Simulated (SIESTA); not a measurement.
Band structure of Li₂MgZrO₄ (P1, 8 atoms in the cell).

```xyz
8
Lattice="-2.1312 2.1312 4.5214 2.1312 -2.1312 4.5214 2.1312 2.1312 -4.5214" Properties=species:S:1:pos:R:3 pbc="T T T"
Li    -0.0195     0.0391     4.5295
Li    -0.0103     2.0975     2.2237
Mg     2.1033     0.0237     2.2451
Zr     0.0103     0.0191    -0.0419
O      0.0203    -0.0216     6.9559
O     -0.0221    -0.0193     2.0695
O      2.1502    -0.0229     0.1754
O      2.1615     0.0156     4.4499
```

Computed with LDA PW92, numerical atomic orbitals DZP, PseudoDojo LDA standard norm-conserving potentials (rewritten from UPF to PSML) run with SIESTA.

Settings: XC.functional = LDA; XC.authors = PW92; potentials = PseudoDojo LDA standard; PAO.BasisSize = DZP; PAO.EnergyShift = 0.01 Ry; MeshCutoff = 400 Ry; kgrid.MonkhorstPack = 4 4 5; OccupationFunction = FD; ElectronicTemperature = 0.05 eV; PAO.Polarization.NonPerturbative = true; MaxSCFIterations = 150; SCF.Mixer.Method = Pulay; SCF.Mixer.Weight = 0.1; SCF.Mixer.History = 6.

The starting cell comes from a database of computed structures (which also holds hypothetical and non-ambient phases and stackings), without a prior relaxation at this level. Its atoms were displaced at random from the sites of space group no. 119. Values carry the incompleteness of an atom-centred basis.

Task: Predict the gap along the standard path and the places of the band edges.

Result: The gap along the path is 2.86 eV, from a point between X and P to Γ; the smallest direct gap on it is 2.99 eV. Another conduction valley lies within 0.1 eV, so the order of the valleys is not sure.

Levels in eV from the top of the valence band on the path, bands 23 to 27:
```
point     23     24     25     26    27
-----  -----  -----  -----  -----  ----
Γ      -1.24  -0.32  -0.32  -0.13  2.86
X      -0.87  -0.60  -0.56   0.00  5.41
Y      -0.91  -0.69  -0.65  -0.16  5.21
S      -1.46  -1.09  -0.56  -0.50  4.08
Z      -1.15  -0.97  -0.69  -0.44  2.95
S1     -1.46  -1.09  -0.56  -0.50  4.08
N      -1.22  -1.02  -0.81  -0.26  4.25
P      -0.76  -0.53  -0.49   0.00  5.28
Y1     -0.91  -0.69  -0.66  -0.16  5.21
```

Higher empty bands are left out: an atom-centred basis made for the valence describes them poorly.
